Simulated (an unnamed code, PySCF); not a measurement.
Bond stretch in O2 (anion, charge -1), doublet. Each curve is given relative to its own lowest point near equilibrium.

| R / Å | A | B | C | D |
|---|---|---|---|---|
| 1.06 | 3.729 | 3.251 | 3.227 | 3.377 |
| 1.14 | 1.605 | 1.422 | 1.403 | 1.498 |
| 1.18 | 0.961 | 0.862 | 0.847 | 0.920 |
| 1.27 | 0.180 | 0.175 | 0.168 | 0.200 |
| 1.28 | 0.136 | 0.135 | 0.129 | 0.157 |
| 1.33 | 0.009 | 0.017 | 0.014 | 0.025 |
| 1.37 | 0.000 | 0.000 | 0.000 | 0.000 |
| 1.40 | 0.034 | 0.022 | 0.025 | 0.017 |
| 1.45 | 0.153 | 0.111 | 0.116 | 0.100 |
| 1.54 | 0.501 | 0.378 | 0.390 | 0.367 |
| 1.62 | 0.896 | 0.679 | 0.698 | 0.679 |
| 1.80 | 1.884 | 1.448 | 1.480 | — |
| 1.98 | 2.658 | 2.404 | 2.392 | — |
| 2.18 | 3.006 | 3.089 | 3.036 | — |
| 2.41 | 3.545 | 3.528 | 3.445 | — |
| 2.68 | 3.703 | — | — | — |
| 2.91 | 3.797 | — | — | — |
| 3.29 | 3.914 | — | — | — |
| 3.63 | 3.970 | — | — | — |
| 4.01 | 3.980 | — | — | — |
| 4.67 | 3.917 | — | — | — |
| 5.33 | 3.850 | — | — | — |

Energies in eV.

**Question.** Which curve belongs to which method? The methods are the unnamed code with CASSCF(13,8)/aug-cc-pVTZ; FIC MRCISD+Q on CASSCF(13,8)/aug-cc-pVTZ, frozen core in the unnamed code; FIC NEVPT4(SD) on CASSCF(13,8)/aug-cc-pVTZ, frozen core (unnamed code); unrestricted B3LYP/6-31G*, spherical d run with PySCF.

**Answer.** A is UKS-B3LYP/6-31G*; B is NEVPT4(SD); C is MRCISD+Q; D is CASSCF(13,8).

Dashes: no converged value, or the column stops at the first point that the program doubted or that broke a chosen test of continuity, which isn't proof of a fault.

Where the anion isn't bound against loss of the electron, the finite basis alone holds it. The unrestricted determinant behind UKS-B3LYP/6-31G* is spin-contaminated at 1.98 to 5.33 Å (<S²> up to 1.8, against 0.75 for a pure doublet).
